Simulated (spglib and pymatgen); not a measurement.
Space group P6₂22 (No. 180); a = 5.499 Å, b = 5.499 Å, c = 7.643 Å, α = 90.00°, β = 90.00°, γ = 120.00°

```tsv
atom	site	symmetry	x	y	z
Hf	3c	222	0.5000	0.0000	0.0000
Sn	6i	..2	0.1675	0.3350	0.0000
```

**Question.** List the spots of the zero-order Laue zone for the beam along [011].

**Answer.** one of each Friedel pair, out to 0.97 1/Å (kinematic intensities, thin crystal, no double diffraction; above 0.5 % of the strongest):

```tsv
hkl	g (1/Å)	d (Å)	I (%)
2 -1 1	0.387	2.587	100
1 1 -1	0.387	2.587	100
1 -2 2	0.448	2.232	79
300	0.630	1.587	11
3 -3 3	0.742	1.347	7.7
0 3 -3	0.742	1.347	7.7
5 -1 1	0.971	1.030	17
4 1 -1	0.971	1.030	17
```

Structure: Materials Project mp-1079810, relaxed with DFT. Worked out with spglib and pymatgen to 0.01 Å.
